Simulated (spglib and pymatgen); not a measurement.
Sc5Cl8: a form to analyse

An unreduced description of a crystal follows.

```xyz
13
Lattice="2.2628 -2.3879 -1.3859 -6.0437 1.1651 -11.8748 -0.0290 6.7255 -7.0376" Properties=species:S:1:pos:R:3 pbc="T T T"
Cl    -2.6351     0.2365   -12.1881
Cl     1.7299     0.0204    -4.6891
Cl    -2.8567     3.8330   -14.1493
Cl     1.1411     3.2700    -6.6522
Cl    -1.8345     5.9680   -11.5615
Cl     0.0947     6.0498    -8.5528
Cl    -1.1780     2.8841    -9.7736
Cl    -0.5892    -0.3656    -7.8105
Sc    -4.2019     3.7700   -16.2369
Sc     0.2614     4.8150   -10.7501
Sc    -3.2293     6.3968   -14.5775
Sc    -1.2899     0.2996   -10.1005
Sc    -4.5542     6.7861   -17.4116
```

Task: Reduce this cell to its standard setting and name the space group.

Result: Monoclinic, point group 2/m, Pearson symbol mS26; the primitive cell holds 13 atoms. Sites, in one of the equivalent choices of origin:

Space group C2/m (No. 12); a = 18.688 Å, b = 3.570 Å, c = 13.374 Å, α = γ = 90.00°, β = 134.31°

```
atom  site  symmetry       x       y       z
----  ----  --------  ------  ------  ------
Sc      2a       2/m  0.0000  0.0000  0.0000
Sc      4i         m  0.0122  0.5000  0.3463
Sc      4i         m  0.1176  0.0000  0.6234
Cl      4i         m  0.3089  0.0000  0.4287
Cl      4i         m  0.1327  0.5000  0.1129
Cl      4i         m  0.3279  0.0000  0.1901
Cl      4i         m  0.0242  0.0000  0.2164
```

Structure: Materials Project mp-542449, relaxed with DFT. Worked out with spglib and pymatgen to 0.01 Å.
